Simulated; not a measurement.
# Stack of Hf2CCl2 MXene under Hf2NS2 MXene, unshifted in a perpendicular field, part 3 of 3

Aim: how the stack of Hf2CCl2 MXene under Hf2NS2 MXene, unshifted screens a field along its normal, and what the field does to its bands. A positive field points along +c.

Plane-wave DFT, PBE-D4, built-in PAW.

So far. Step 7 (Atoms held, field -0.2 V/Å): The dipole is -0.277 e·Å, -0.177 e·Å from its value without field. Step 8 (Single point, field 0.35 V/Å): The dipole is 0.210 e·Å, 0.310 e·Å from its value without field.

### 9. Response, atoms held

This step: plane-wave DFT, PBE-D4, built-in PAW; response to a field along the normal, atoms held.

The dipoles give the slope, and the difference of two potentials shows where the field is screened.

This step gave:

* equivalent conductor thickness p/(ε₀AE): 16.15 Å
* distance between the outer atoms: 14.63 Å

Dipole of the cell against applied field:

```tsv
applied field (V/Å)	dipole of the cell (e·Å)
-0.200	-0.277
-0.100	-0.189
0.000	-0.100
0.100	-0.0116
0.200	0.0771
0.350	0.210
```

Local field over the applied field, running mean. From the potentials at -0.1 and 0.1 V/Å; running mean over 2.5 Å. Table of local field over applied field by z:

```tsv
z (Å)	local field over applied field
4.5	1.000
5.0	0.998
5.5	0.995
6.0	0.983
6.5	0.950
7.0	0.868
7.5	0.728
8.0	0.558
8.5	0.392
9.0	0.262
9.5	0.174
10.0	0.124
10.5	0.100
11.0	0.0780
11.5	0.0405
12.0	0.0107
12.5	0.00242
13.0	-7.3e-4
13.5	-0.00127
14.0	-0.00101
14.5	-0.00372
15.0	-0.00764
15.5	-0.00985
16.0	-0.0112
16.5	-0.0110
17.0	-0.00907
17.5	-0.00576
18.0	-0.00216
18.5	1.7e-4
19.0	7.8e-4
19.5	0.00164
20.0	0.00799
20.5	0.0194
21.0	0.0328
21.5	0.0407
22.0	0.0437
22.5	0.0510
23.0	0.0738
23.5	0.147
24.0	0.287
24.5	0.463
25.0	0.643
25.5	0.807
26.0	0.918
26.5	0.971
27.0	0.991
27.5	0.997
28.0	0.999
```

Electrons, planar mean, per unit field. Table of induced electron density by z:

z (Å), induced electron density (e/Å³ per V/Å) and a bar from the least value:
```
        5    0.00001 #############
        6    0.00007 #############
        7    0.00067 ################
        8    0.00352 ##############################
        9    0.00097 ##################
       10   -0.00073 #########
       11    0.00084 #################
       12    0.00019 ##############
       13   -0.00012 ############
       14    0.00003 #############
       15    0.00006 #############
       16    0.00004 #############
       17   -0.00010 ############
       18    0.00001 #############
       19    0.00001 #############
       20    0.00008 #############
       21   -0.00027 ###########
       22    0.00000 #############
       23   -0.00025 ############
       24   -0.00185 ####
       25   -0.00262 
       26   -0.00039 ###########
       27   -0.00004 #############
       28    0.00000 #############
```

By hand: between -0.1 and 0.1 V/Å the dipole changes by 0.1773 e·Å, a slope of 0.8863 e·Å²/V. A perfect conductor of thickness t has p = ε₀AEt, so t = 180.95 × 0.8863 / 9.929 = 16.15 Å (e/ε₀ = 180.95 V·Å, A in Å²).

The induced dipole is that of a conductor 16.15 Å thick.

### 10. Varying the input

This step: plane-wave DFT, PBE-D4, built-in PAW, but for the change named below.

A run with a changed input: it repeats the earlier run at 0.1 V/Å with magnetization to spin_polarized: true, scf.n_extra_bands to 32 and total_charge to -1.

Contents of input.yaml:

```yaml
crystal:
  lattice:
    - [3.3860875152, 0.0, 0.0]
    - [-1.6930437576, 2.9324378076, 0.0]
    - [0.0, 0.0, 32.62852215]
  atoms:
    - { symbol: Cl, position: [0.3333333333, 0.6666666667, 0.2758322905] }
    - { symbol: Hf, position: [0.6666666667, 0.3333333333, 0.3306473307] }
    - { symbol: C, position: [0.0, 0.0, 0.3664132038] }
    - { symbol: Hf, position: [0.3333333333, 0.6666666667, 0.4024908825] }
    - { symbol: Cl, position: [0.6666666667, 0.3333333333, 0.4565214939] }
    - { symbol: S, position: [0.3333333333, 0.6666666667, 0.5505443185] }
    - { symbol: Hf, position: [0.6666666667, 0.3333333333, 0.5985531403] }
    - { symbol: "N", position: [0.0, 0.0, 0.6373147997] }
    - { symbol: Hf, position: [0.3333333333, 0.6666666667, 0.6763797691] }
    - { symbol: S, position: [0.6666666667, 0.3333333333, 0.7241677095] }
kpoints:
  mp_grid: { grid: [18, 18, 1] }
  band_path:
    path: [[0, 0, 0], [0.5, 0, 0], [0.33333333, 0.33333333, 0], [0, 0, 0]]
    npoints: 16
hamiltonian:
  xc: pbe
  dispersion: d4
scf:
  occupations: { method: fermi_dirac, width: 0.02585 }
  convergence: { dr2_threshold: 1.0e-10 }
  n_extra_bands: 32
efield:
  axis: 3
  dipole_correction: true
  ramp_position: 0.9617
  ramp_width: 0.0775
  amplitude: 0.1
output:
  write_potential: true
  write_density: true
  volumetric_format: npy
magnetization:
  spin_polarized: true
total_charge: -1
```

On the command line:

```console
$ dft run input.yaml --threads 4 --pin off --max-ram 6144MiB --backend cpu --events-out ev --progress --plain --runs-dir out
```

Numbers of over 12 decimals in the logs are rounded to 6 here.

The program printed:

```text
Error: efield: with total_charge ≠ 0 without external_charges — the saw-weighted dipole of a charged cell depends on the ramp position (the isolated-slab reference a dipole correction restores does not exist for a charged slab), so the field energy is ill-defined under the jellium convention; neutralise the cell or drop the efield: block, which crystal.periodic lets a charged slab do
```

Run time: 0.03 s. Hardware: 4 threads of Arm Neoverse V1, shared host; peak memory 0.032 GiB.

The run ended with an error.

The program's message: “Error: efield: with total_charge ≠ 0 without external_charges — the saw-weighted dipole of a charged cell depends on the ramp position (the isolated-slab reference a dipole correction restores does no …”

### 11. The same run with other settings: scf.convergence.dr2_threshold = 1e-06

This step: plane-wave DFT, PBE-D4, built-in PAW.

Another changed input: it repeats the earlier run at 0.1 V/Å with scf.convergence.dr2_threshold from 1e-10 to 1e-06.

Edit input.yaml of step 10 so:

```diff
@@ -26,4 +26,3 @@
   occupations: { method: fermi_dirac, width: 0.02585 }
-  convergence: { dr2_threshold: 1.0e-10 }
-  n_extra_bands: 32
+  convergence: { dr2_threshold: 1.0e-06 }
 efield:
@@ -38,4 +37 @@
   volumetric_format: npy
-magnetization:
-  spin_polarized: true
-total_charge: -1
```

The program printed:

```text
[...]
Crystal: 10 atoms, lattice volume = 323.985 Å³
Basis set: ecut = 420 eV, 6349 PW (Γ)
Bands: 84, of which v1, the nominal top of the filled ones, is band 70 counted from 1 (69 counted from 0)
Symmetry: 6 space group operations
[...]
k-points: 37 of 324 (time reversal used)
[...]
SCF iter   1: F=—  HF=-67507.516636 eV  |F-HF|=—  |Δ(HF+E_count)|=         —  Δρ=6.74e-2  dr2=2.75e1  ethr=3.10e-3  p=0.091 e·Å  D=5.10e-2 V/Å  ΔV_dip=-1.66 eV  dr2_dipole=3.61e-1  V_vac-E_F(+/−)=7.35/6.06 eV  ⟨swp⟩=7.9  Hψ=12955  notcnv=0  defer=20
[...]
SCF iter  13: F=-67500.759818 eV  HF=-67500.759819 eV  |F-HF|=3.99e-7  |Δ(HF+E_count)|=   1.34e-6  Δρ=9.76e-6  dr2=5.57e-7  ethr=7.19e-10  p=-0.012 e·Å  D=-6.48e-3 V/Å  ΔV_dip=0.21 eV  dr2_dipole=1.01e-7  V_vac-E_F(+/−)=6.24/3.08 eV  ⟨swp⟩=16.3  Hψ=14975  notcnv=0
SCF 1 converged in 13 iterations: F = -67500.759818 eV  dr2 = 5.57e-7
[...]
SCF converged after 13 iterations
Free energy (F): -67500.759818 eV
[...]
Internal energy: -67500.751574 eV  (E = F + TS)
E sigma→0 (E₀):  -67500.755696 eV
Entropy (-TS):   -0.008245 eV (-0.824 meV/atom)
Fermi energy:    5.506552 eV
Dipole field:    D = -0.006146 V/Å  (p = -0.011004 e·Å, saw-weighted, corrected)
Work function:   not extracted (applied field tilts the vacuum); planar V_es + V_field profile in the machine report
[...]
--- Band table (eV; the first three rows and the last of 37) ---
  k-point 0: bands = [... 66 lower, 4.7530, 4.7530, 5.5030, 5.5030, 6.1378, 6.1682, 6.1682, 6.4864, ... 10 higher]
  k-point 1: bands = [... 66 lower, 4.4306, 4.6170, 5.3929, 5.5779, 6.1283, 6.1674, 6.3217, 6.5762, ... 10 higher]
  k-point 2: bands = [... 66 lower, 4.0072, 4.3488, 5.0974, 5.7909, 5.8635, 6.2453, 6.6434, 6.8381, ... 10 higher]
  k-point 36: bands = [... 66 lower, 2.4377, 2.6576, 6.0309, 6.4049, 6.4604, 7.0053, 7.0362, 7.6150, ... 10 higher]
```

Wall time 81 s (4 threads); peak memory 1.5 GiB.

This step gave:

```
energy at zero smearing : -67500.7557 eV
dipole along the normal : -0.01100 e·Å
```

The electronic bands at the labelled points (eV, zero at the Fermi level):

```tsv
point	band 67	band 68	band 69	band 70	band 71	band 72	band 73	band 74
Γ	-0.75	-0.75	0.00	0.00	0.63	0.66	0.66	0.98
halfway	-2.07	-1.60	-1.43	-0.53	1.08	1.26	1.92	2.07
M	-2.37	-2.22	-1.77	-1.17	1.73	2.30	3.05	3.22
halfway	-2.81	-2.42	-1.21	-0.06	1.74	2.34	2.53	2.74
K	-3.07	-2.85	0.52	0.90	0.95	1.50	1.53	2.11
halfway	-2.36	-2.06	-0.84	0.00	0.43	0.78	2.08	2.59
Γ	-0.75	-0.75	0.00	0.00	0.63	0.66	0.66	0.98
```

```tsv
quantity	this run	earlier run	difference
dipole along the normal (e·Å)	-0.01100	-0.01159	5.8e-4
```

It moves by +0.000584 e·Å.

Of the bands kept, 2 cross the Fermi level on this path.

### 12. Outcome

| Property | Result |
| --- | --- |
| gap without field | none |
| work function, upper face | 5.62 eV |
| step between the vacuum levels | 1.83 eV |
| equivalent conductor thickness, atoms held | 16.2 Å |

What this shows: The induced dipole equals that of a perfect conductor 16.15 Å thick, while the outer atoms lie 14.63 Å apart. The two faces differ: the vacuum level above lies 1.83 eV higher than the one below. There is no gap over 0.03 eV, with or without the field. The first relaxation ran with spin and lost its moment, and the later runs have none; other magnetic states were not tried. Spin-orbit coupling is left out, which matters for the bands of elements this heavy. The MXene's terminations sit over the metal atoms of its far layer; the site over carbon or nitrogen, which some compounds prefer, was not run.

[Logs are printed without paths, hosts, clocks, repeated set-up lines and the standing remarks that a program may print on its own settings, such as how far it seeks lower states.]

[Hosts, paths, dates, database ids (printed as entryN), source tags and the programs' standing remarks are cut or masked in the printed files.]

[Maps of the electrostatic potential energy from the program leave out the sawtooth potential of an applied field or a dipole correction, so their vacuum need not be flat; planar profiles and work functions include it.]
